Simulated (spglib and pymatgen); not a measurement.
Total pair distribution g(r) of the ideal crystal, all pairs weighted alike, broadened by a Gaussian of σ = 0.08 Å:

| r (Å) | g(r) |
|---|---|
| 2.7 | 0.00 |
| 2.8 | 0.01 |
| 2.9 | 0.42 |
| 3.0 | 2.75 |
| 3.1 | 3.89 |
| 3.2 | 2.67 |
| 3.3 | 3.56 |
| 3.4 | 1.97 |
| 3.5 | 1.55 |
| 3.6 | 1.07 |
| 3.7 | 0.17 |
| 3.8 | 0.07 |
| 3.9 | 0.47 |
| 4.0 | 0.78 |
| 4.1 | 0.36 |
| 4.2 | 1.02 |
| 4.3 | 2.95 |
| 4.4 | 2.92 |
| 4.5 | 0.98 |
| 4.6 | 0.09 |
| 4.7 | 0.00 |
| 4.8 | 0.00 |
| 4.9 | 0.01 |
| 5.0 | 0.16 |
| 5.1 | 0.86 |
| 5.2 | 1.69 |
| 5.3 | 1.23 |
| 5.4 | 0.24 |
| 5.5 | 0.01 |
| 5.6 | 0.05 |
| 5.7 | 0.52 |
| 5.8 | 1.45 |
| 5.9 | 1.64 |
| 6.0 | 1.48 |

Problem. To which candidate does the pair distribution belong?
(A) YGe, Cmcm (No. 63), a = 4.2826 Å, b = 10.7244 Å, c = 3.9546 Å, α = β = γ = 90.00°
(B) YGe3, Cmcm (No. 63), a = 4.0239 Å, b = 21.0726 Å, c = 3.8946 Å, α = β = γ = 90.00°
(C) Y4Sb3, I-43d (No. 220), a = b = c = 9.2037 Å, α = β = γ = 90.00°
(D) Y5Sb3, P6₃/mcm (No. 193), a = b = 8.9828 Å, c = 6.3357 Å, α = β = 90.00°, γ = 120.00°

Solution. C, Y4Sb3, I-43d (No. 220), a = b = c = 9.2037 Å, α = β = γ = 90.00°

Other candidates: YGe3, DFT-relaxed, Materials Project mp-29772; YGe, DFT-relaxed, Materials Project mp-9971; Y5Sb3, DFT-relaxed, Materials Project mp-1189138.

Coordinates from mp-568320 of the Materials Project (computed, not measured). Analysis: spglib and pymatgen, 0.01 Å.
